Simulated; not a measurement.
Some isomers of C₅H₇Si, charge -1, singlet:

A. [SiH3]C1=CC=[C-]C1
B. [SiH3]c1cc[cH-]c1
C. [SiH2-]C1=CCC=C1
D. [SiH3]C1=CC[C-]=C1

Quantity: relative energy (0 K, with B3LYP-D3(BJ) harmonic zero-point energies), kcal/mol. Geometries: B3LYP-D3(BJ)/def2-TZVP minima from the program, one conformer each, not searched for the lowest. Frequencies are from the program. Unstable Hartree-Fock reference: [SiH2-]C1=CCC=C1, [SiH3]C1=CC[C-]=C1. Valence correlation only, unless marked. No spin-orbit coupling. Non-relativistic. Basis-set limits of correlation are two-point, X^-3; Hartree-Fock from the larger set. [CCSD(T)-MP2]/basis is that difference in the basis named. Anions need diffuse functions, which plain sets lack and def2-D sets hold few of. Values are relative to the lowest entry of each level; other isomers of the formula, not listed, may lie lower.

Problem. Rank them by relative energy at RI-MP2/CBS(aug-cc-pV(T+d)Z,aug-cc-pV(Q+d)Z)+[CCSD(T)-MP2]/aug-cc-pV(T+d)Z, lowest first.

Solution. B (0.0 kcal/mol), C (28.8 kcal/mol), A (49.0 kcal/mol), D (52.0 kcal/mol)
